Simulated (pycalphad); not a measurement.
Computed with pycalphad from the COST 507 light-alloy database (1999), at 1 atm. The data set is of 1999 and partly superseded.

Question: How does the equilibrium phase assembly of Li-57.78Mg (wt.%) change on cooling from 877 °C to 77 °C?

Answer: 
```
T (°C)  phases above  phases below
------  ------------  ------------
389.6         liquid  bcc + liquid
300.6   bcc + liquid           bcc
```
Changes were sought between steps of 20 K, so a narrower field can be missed.
